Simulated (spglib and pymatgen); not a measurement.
## Nb4Ag2O11 structure problem

The cell below is in an arbitrary setting: basis, origin, orientation and order of atoms are not standard.

```
Nb4Ag2O11
1.0
   -4.33574   -25.24791     0.00173
   -2.01809   -12.64989    -3.13855
    3.26780   -12.77482     0.26143
Ag Nb O
4 8 22
Direct
  0.50882   0.72782   0.85296
  0.16909   0.72782   0.51323
  0.66752   0.72782   0.01166
  0.01119   0.72782   0.35533
  0.84256   0.72782   0.18670
  0.72609   0.46002   0.42853
  0.08439   0.36952   0.80243
  0.22769   0.08582   0.30083
  0.58569   0.09882   0.57183
  0.34232   0.72782   0.68646
  0.95669   0.99882   0.92983
  0.45829   0.35392   0.07023
  0.89809   0.94552   0.93173
  0.42782   0.72782   0.77196
  0.24319   0.72782   0.58733
  0.08819   0.97762   0.17983
  0.83549   0.48192   0.68133
  0.58759   0.03832   0.45993
  0.11579   0.19962   0.24223
  0.92816   0.72782   0.27230
  0.08259   0.41372   0.90853
  0.33799   0.22552   0.43233
  0.58959   0.47542   0.17963
  0.62209   0.49402   0.43393
  0.76849   0.52372   0.42673
  0.83569   0.98032   0.68213
  0.74146   0.72782   0.08560
  0.33719   0.22612   0.93373
  0.38829   0.42932   0.96623
  0.58139   0.20762   0.61803
  0.06119   0.94052   0.92553
  0.27389   0.03532   0.40533
  0.08979   0.26012   0.73243
  0.56439   0.24602   0.11263
```

Task: What is the symmetry of this crystal? Give space group, standard cell and sites.

Result: Trigonal, point group 3, Pearson symbol hR34; the primitive cell holds 34 atoms. Sites, in one of the equivalent choices of origin:

Space group R3, hexagonal axes (No. 146); a = 6.286 Å, b = 6.286 Å, c = 38.039 Å, α = 90.00°, β = 90.00°, γ = 120.00°

| atom | site | symmetry | x | y | z |
|---|---|---|---|---|---|
| Nb | 9b | 1 | 0.0052 | 0.6365 | 0.2469 |
| Nb | 9b | 1 | 0.0290 | 0.3290 | 0.0798 |
| Nb | 3a | 3. | 0.0000 | 0.0000 | 0.9942 |
| Nb | 3a | 3. | 0.0000 | 0.0000 | 0.4939 |
| Ag | 3a | 3. | 0.0000 | 0.0000 | 0.3253 |
| Ag | 3a | 3. | 0.0000 | 0.0000 | 0.8277 |
| Ag | 3a | 3. | 0.0000 | 0.0000 | 0.1674 |
| Ag | 3a | 3. | 0.0000 | 0.0000 | 0.6690 |
| O | 9b | 1 | 0.0559 | 0.6300 | 0.1980 |
| O | 9b | 1 | 0.0316 | 0.2759 | 0.0310 |
| O | 9b | 1 | 0.6451 | 0.0564 | 0.3031 |
| O | 9b | 1 | 0.0847 | 0.3871 | 0.1360 |
| O | 9b | 1 | 0.2516 | 0.0009 | 0.2492 |
| O | 9b | 1 | 0.6645 | 0.0831 | 0.0824 |
| O | 3a | 3. | 0.0000 | 0.0000 | 0.4083 |
| O | 3a | 3. | 0.0000 | 0.0000 | 0.9087 |
| O | 3a | 3. | 0.0000 | 0.0000 | 0.0933 |
| O | 3a | 3. | 0.0000 | 0.0000 | 0.5950 |

Structure: Materials Project mp-1199011, relaxed with DFT. Analysis: spglib and pymatgen, 0.01 Å.
